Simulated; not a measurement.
A self-consistent single point of Ni₃Al (P4mm, 4 atoms in the cell) with the unnamed code.

Level of theory: PBE (plane waves, PAW; the unnamed code).

The change in words: lattice scaled by 0.98; kpoints.mp_grid.grid: 9 9 9 → 15 15 15; scf.occupations.width: 0.0073 Ry → 0.0037 Ry. Reference geometry:
```xyz
4
Lattice="3.5878 0.0000 0.0000 0.0000 3.5878 0.0000 0.0000 0.0000 3.5878" Properties=species:S:1:pos:R:3 pbc="T T T"
Al     0.0000     0.0000     0.0500
Ni     0.0000     1.7939     1.7939
Ni     1.7939     0.0000     1.7939
Ni     1.7939     1.7939     0.0000
```
Moments meant for the start (each program seeds them in its own way; μB, in the order of the atoms Al Ni Ni Ni): 0.0 0.5 0.5 0.5.

Reference input (self-consistent single point, DFT, PBE, plane waves, default PAW files): basis.ecutwfc = 30.9 Ry; kpoints.mp_grid.grid = 9 9 9; hamiltonian.xc = pbe; hamiltonian.pseudopotentials = {kind: paw} (the program's default PAW files); magnetization.spin_polarized = true; scf.occupations.method = gaussian; scf.occupations.width = 0.0073 Ry. This run's input differs from it in these lines:

Input for the unnamed code:
```diff
@@ -3,5 +3,5 @@
   lattice:
-    - [3.58785000, 0.00000000, 0.00000000]
-    - [0.00000000, 3.58785000, 0.00000000]
-    - [0.00000000, 0.00000000, 3.58785000]
+    - [3.51609300, 0.00000000, 0.00000000]
+    - [0.00000000, 3.51609300, 0.00000000]
+    - [0.00000000, 0.00000000, 3.51609300]
   atoms:
@@ -15,3 +15,3 @@
   mp_grid:
-    grid: [9, 9, 9]
+    grid: [15, 15, 15]
 hamiltonian:
@@ -25,3 +25,3 @@
     method: gaussian
-    width: 0.0073 Ry
+    width: 0.0037 Ry
 output:
```

Output (repeated stretches shortened):

```
SCF iter   1: F=—  HF=-18055.510940 eV  |F-HF|=—  |Δ(HF+E_count)|=         —  Δρ=6.67e-2 (↑6.67e-2 ↓3.76e-2)  dr2=2.31e0  dr2_m=2.08e-1  M=0.752 μB ∫|m|=0.923 μB  β_m=0.30  ethr=3.10e-3  ⟨swp⟩=5.5  Hψ=72425  notcnv=0  defer=180
Mixer restart at iter 1: flushing history
all-band conjugate gradients solve this SCF's bands
preconditioner: auto → Kerker (q_TF=auto, 2.854 Å⁻¹)
   [... lines left out ...]
SCF iter  14: F=—  HF=-18058.334332 eV  |F-HF|=—  |Δ(HF+E_count)|=   4.44e-9  Δρ=2.65e-6 (↑1.56e-6 ↓2.65e-6)  dr2=4.76e-9  dr2_m=1.37e-10  M=0.750 μB ∫|m|=0.941 μB  β_m=0.97  ethr=1.78e-10  ⟨swp⟩=2.0  Hψ=28389  notcnv=0  defer=1169
SCF iter  15: F=-18058.334332 eV  HF=-18058.334332 eV  |F-HF|=9.02e-9  |Δ(HF+E_count)|=   1.77e-9  Δρ=3.32e-6 (↑2.02e-6 ↓3.32e-6)  dr2=9.65e-9  dr2_m=1.73e-10  M=0.750 μB ∫|m|=0.941 μB  ethr=8.35e-12  ⟨swp⟩=7.1  Hψ=83867  notcnv=0
SCF 1 converged in 15 iterations: F = -18058.334332 eV  dr2 = 9.65e-9
Magnetization: 0.7498 μB (28.8749 up, 28.1251 down)
Absolute magnetization: 0.9417 μB (∫|ρ↑−ρ↓|, with the PAW one-centre terms)
Spin contamination: 0.0092 ħ² per cell (⟨S²⟩ above its minimum at these occupations)
Per-site moments (μB) at R_I (Å): [(-0.016026374823251626, 1.011387963736538), (0.2784924999265645, 1.011387963736538), (0.27849249992656483, 1.011387963736538), (0.278552066005217, 1.0255794464778025)]
Free energy (F): -18058.334332 eV
Internal energy: -18058.331049 eV  (E = F + TS)
E sigma→0 (E₀):  -18058.332690 eV
Entropy (-TS):   -0.003283 eV (-0.821 meV/atom)
Fermi energy:    16.605765 eV
--- Forces (eV/Å), atoms counted from 1 ---
  atom   1  Al    -0.00000000     0.00000000    -0.43583047
  atom   2  Ni    -0.00000000     0.00000000     0.22980661
   [... lines left out ...]
  atom   4  Ni     0.00000000     0.00000000    -0.02378588
--- Stress (GPa, compression-positive) ---
        8.717749       0.000000       0.000000
        0.000000       8.717749       0.000000
        0.000000       0.000000       8.724678
  P = ⅓ Tr σ = 8.7201 GPa (87.201 kbar)
  The stress holds the Pulay correction. Without it, at fixed plane waves, as pw.x and ABINIT print it: P = 8.6581 GPa
```

The run converged in 15 iterations. Against the reference run the free energy rises by 12.2 meV/atom, the pressure goes from -2.98 to 8.72 GPa, the largest force goes from 0.352 to 0.436 eV/Å and the size of the net moment stays at 0.19 μB/atom.

The starting cell has typed, rounded lattice constants, without a prior relaxation at this level. Its lattice was rescaled by up to half a per cent. One atom was moved a little off its site on purpose. For this run, on top of that: lattice scaled by 0.98. The magnetic order is the one reached from the typed start; others were not searched systematically. With a pressure of about 9 GPa the cell is away from its equilibrium volume at this level. The unnamed code's pressure includes its estimate of the finite-basis (Pulay) stress.

Cost on one core of a shared machine: roughly 2 min.
